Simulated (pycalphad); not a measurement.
All values are pycalphad results on the COST 507 light-alloy database (1999) (1 atm), not direct measurements. The data set is of 1999 and partly superseded. Amounts are mole fractions of atoms.

Task: Give the equilibrium state of Sn-18.71Zr (wt.%) at 920 K.

Result: 
```
T = 920.00 K, P = 101325 Pa, N = 1 mol of atoms
G = -102681 J/mol, H = -34310 J/mol, S = 74.32 J/(mol K)  (SER reference)
chemical potentials (J/mol): Sn -65298, Zr -227481
phase             fraction      x(Sn)      x(Zr)
SN2ZR               0.6611     0.6667     0.3333
LIQUID              0.3389     0.9701     0.0299
```

Task: Give the equilibrium state of Sn-18.71Zr (wt.%) at 1480 K.

Result: LIQUID, fraction 0.944, with 16.7 Zr wt.%; SN3ZR5, fraction 0.056, with 56.2 Zr wt.%.

Database names, with the compositions (at.%) that they take in these runs: SN3ZR5: Zr 62 Sn 38; SN2ZR: Sn 67 Zr 33.
